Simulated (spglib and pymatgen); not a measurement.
Space group C2/c (No. 15); a = 11.977 Å, b = 7.965 Å, c = 7.921 Å, α = 90.00°, β = 126.92°, γ = 90.00°

```json
[
 {"atom": "Sr", "site": "4e", "symmetry": "2", "x": "0.0000", "y": "0.3532", "z": "0.2500"},
 {"atom": "I", "site": "8f", "symmetry": "1", "x": "0.1837", "y": "0.0302", "z": "0.7063"},
 {"atom": "O", "site": "8f", "symmetry": "1", "x": "0.0866", "y": "0.1613", "z": "0.0778"},
 {"atom": "O", "site": "8f", "symmetry": "1", "x": "0.1818", "y": "0.1090", "z": "0.4882"},
 {"atom": "O", "site": "8f", "symmetry": "1", "x": "0.3607", "y": "0.0491", "z": "0.3560"}
]
```

### Question
List the strongest reflections for Cu Kα radiation (λ = 1.54184 Å).

### Answer
Simulated powder pattern, Cu Kα, λ = 1.54184 Å (kinematic, ideal powder, no thermal factors, no anomalous dispersion; the 30 strongest lines at most, above 1 %, up to 2θ = 90°):

```
2θ (°)  d (Å)  I/Imax (%)                hkl
------  -----  ----------  -----------------
14.47   6.123          20              (110)
15.80   5.608          41           (-1 1 1)
18.53   4.788          18              (200)
22.32   3.982          70              (020)
22.51   3.949          51           (-2 0 2)
25.10   3.548          14           (-3 1 1)
26.25   3.395          14           (-1 1 2)
26.44   3.371          34              (021)
27.46   3.248          50           (-3 1 2)
28.18   3.167          48              (002)
29.17   3.062          52              (220)
30.16   2.963         100              (310)
30.41   2.939          22           (-4 0 2)
31.91   2.804          69           (-2 2 2)
35.08   2.558          12              (130)
36.24   2.479          25              (022)
38.54   2.336          19           (-4 2 1)
39.28   2.294          13           (-5 1 2)
40.15   2.246          12              (311)
40.91   2.206          13           (-3 3 1)
45.96   1.975          25           (-4 0 4)
48.26   1.886          12           (-2 4 1)
48.83   1.865          11              (023)
49.25   1.850          19              (132)
51.38   1.779          23  (-5 3 2)+(-6 0 4)
51.39   1.778          19           (-2 4 2)
52.79   1.734          18              (312)
54.03   1.697          17           (-2 2 4)
57.91   1.592          15           (-7 1 4)
59.52   1.553          14              (530)
```

Structure: Materials Project mp-754521, relaxed with DFT. Analysis: spglib and pymatgen, 0.01 Å.
